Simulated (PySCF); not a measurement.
Gas-phase reaction: 2 H3SiSiCl3 = 3 SiHCl2 + SiH2 + H

Method: PySCF energies plus ideal-gas RRHO corrections (1 bar). † marks an energy on the PBE0/def2-TZVP geometry and frequencies; other levels use their own. MP2 freezes the core. 6-31G* has spherical d functions here. Open shells (unrestricted): SiHCl2 (multiplicity 2), H (multiplicity 2); the rest are closed-shell singlets. H3SiSiCl3, SiHCl2: computed as isolated molecules; such fragments, hydroxides, amides, oligomers or adducts are transient or little studied in the gas. MP2 isn't extrapolated to the basis-set limit.

```json
[
 {"level": "HF/6-31G*", "ΔH°(298 K), kJ": "___"},
 {"level": "MP2/def2-SVP†", "ΔH°(298 K), kJ": "___"},
 {"level": "MP2/def2-TZVPP†", "ΔH°(298 K), kJ": "941"},
 {"level": "PBE0/def2-QZVP†", "ΔH°(298 K), kJ": "903"},
 {"level": "PBE0/def2-TZVP", "ΔH°(298 K), kJ": "906"}
]
```

Fill in the missing entries.


- HF/6-31G*, ΔH°(298 K), kJ: 731
- MP2/def2-SVP†, ΔH°(298 K), kJ: 912
